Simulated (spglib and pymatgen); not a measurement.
## TcCl4 in Pbca

```cif
data_Cl32Tc8
_chemical_formula_sum 'Tc8 Cl32'
_space_group_name_H-M_alt 'Pbca'
_space_group_IT_number 61
_space_group_name_Hall '-P 2ac 2ab'
_cell_length_a 6.07604
_cell_length_b 11.96648
_cell_length_c 14.39135
_cell_angle_alpha 90.000
_cell_angle_beta 90.000
_cell_angle_gamma 90.000
loop_
_space_group_symop_operation_xyz
  'x, y, z'
  '-x, -y, -z'
  '-x+1/2, -y, z+1/2'
  'x+1/2, y, -z+1/2'
  'x+1/2, -y+1/2, -z'
  '-x+1/2, y+1/2, z'
  '-x, y+1/2, -z+1/2'
  'x, -y+1/2, z+1/2'
loop_
_atom_site_label
_atom_site_type_symbol
_atom_site_symmetry_multiplicity
_atom_site_Wyckoff_symbol
_atom_site_fract_x
_atom_site_fract_y
_atom_site_fract_z
_atom_site_occupancy
Tc1 Tc 8 c 0.10211 0.12842 0.17973 1
Cl1 Cl 8 c 0.24811 0.01228 0.07411 1
Cl2 Cl 8 c 0.42655 0.23983 0.19336 1
Cl3 Cl 8 c 0.27795 0.01672 0.30660 1
Cl4 Cl 8 c 0.45615 0.24482 0.42564 1
```

**Question.** Do the factor-group analysis of the Γ-point phonons.

**Answer.** Point group mmm, 40 atoms in the primitive cell, 120 modes. Γ = 15Ag + 15B1g + 15B2g + 15B3g + 15Au + 15B1u + 15B2u + 15B3u. Acoustic: B1u + B2u + B3u. IR active: 14B1u + 14B2u + 14B3u. Raman active: 15Ag + 15B1g + 15B2g + 15B3g. Silent: 15Au. (Labels as in phonopy's character tables, standard setting.)

The structure is the DFT-relaxed one (GGA, GGA+U or r2SCAN) of Materials Project entry mp-27780. (spglib and pymatgen; tolerance 0.01 Å.)
